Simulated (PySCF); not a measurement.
Gas-phase reaction: SnH₄ + 6 F → SnF₂ + 4 HF

Method: PySCF energies plus ideal-gas RRHO corrections (1 bar). † marks an energy on the PBE0/def2-TZVP geometry and frequencies. MP2 and CCSD(T) freeze the core. Open shells (unrestricted): F (multiplicity 2); the rest are closed-shell singlets. Spin-orbit splitting is ignored; it lowers the true energy and changes the entropy of F. Sn: scalar-relativistic def2 core potential, no spin-orbit coupling. MP2 isn't extrapolated to the basis-set limit. CCSD(T) isn't extrapolated to the basis-set limit.

HF/def2-TZVP† gives ΔH°(298 K) = -1393 kJ.

Q: What do PBE0/def2-QZVP†, CCSD(T)/def2-SVP†, MP2/def2-TZVPP† give?

A: PBE0/def2-QZVP†: -2180 kJ; CCSD(T)/def2-SVP†: -1978 kJ; MP2/def2-TZVPP†: -2340 kJ. For scale, ΔH°(298 K) is -1393 kJ at this level, -2177 kJ at ωB97M-V/def2-TZVP†, and runs from -2636 to -1393 kJ over the 18 levels computed.
